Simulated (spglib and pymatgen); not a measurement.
```cif
data_Al2Ge2La
_chemical_formula_sum 'La1 Al2 Ge2'
_space_group_name_H-M_alt 'P-3m1'
_space_group_IT_number 164
_space_group_name_Hall '-P 3 2"'
_cell_length_a 4.27824
_cell_length_b 4.27824
_cell_length_c 7.07800
_cell_angle_alpha 90.000
_cell_angle_beta 90.000
_cell_angle_gamma 120.000
loop_
_atom_site_label
_atom_site_type_symbol
_atom_site_symmetry_multiplicity
_atom_site_Wyckoff_symbol
_atom_site_fract_x
_atom_site_fract_y
_atom_site_fract_z
_atom_site_occupancy
La1 La 1 a 0.00000 0.00000 0.00000 1
Al1 Al 2 d 0.66667 0.33333 0.36427 1
Ge1 Ge 2 d 0.33333 0.66667 0.27308 1
```

Q: Decompose the zone-centre vibrations into irreducible representations and say which are IR or Raman active.

A: Point group -3m, 5 atoms in the primitive cell, 15 modes. Γ = 2A1g + 2Eg + 3A2u + 3Eu. Acoustic: A2u + Eu. IR active: 2A2u + 2Eu. Raman active: 2A1g + 2Eg. Silent: none. (Labels as in phonopy's character tables, standard setting.)

Q: Which tensor components does the point group allow?

A: 
| Property | Value |
|---|---|
| Point group | -3m |
| Centre of inversion | yes |
| Chiral (Sohncke) group | no |
| Spontaneous polarisation | forbidden |
| Dielectric tensor | 2 independent; non-zero ε11, ε22, ε33 |
| Piezoelectric tensor | all zero |
| Elastic tensor | 6 independent; non-zero C11, C12, C13, C14, C22, C23, C24, C33, C44, C55, C56, C66 |

(Cartesian frame: a along x, b in the xy plane; Voigt indices.)

Structure: Materials Project mp-10580, relaxed with DFT. Analysis: spglib and pymatgen, 0.01 Å.
